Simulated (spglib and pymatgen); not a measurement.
```
CELL_PARAMETERS angstrom
      4.67518     0.00000     0.00000
     -2.33759     4.04882     0.00000
      0.00000     0.00000     8.13356
ATOMIC_POSITIONS crystal
  Eu 0.66667 0.33333 0.22640
  Eu 0.66667 0.33333 0.77360
  Zn 0.00000 0.00000 0.50000
  Sb 0.00000 0.00000 0.00000
  Sb 0.33333 0.66667 0.50000
```

Question: Give it as an XYZ file.

Answer: 
```xyz
5
Lattice="4.6752 0.0000 0.0000 -2.3376 4.0488 0.0000 0.0000 0.0000 8.1336" Properties=species:S:1:pos:R:3 pbc="T T T"
Eu     2.3376     1.3496     1.8414
Eu     2.3376     1.3496     6.2921
Zn     0.0000     0.0000     4.0668
Sb     0.0000     0.0000     0.0000
Sb     0.0000     2.6992     4.0668
```

Structure: Materials Project mp-1225256, relaxed with DFT. Worked out with spglib and pymatgen to 0.01 Å.
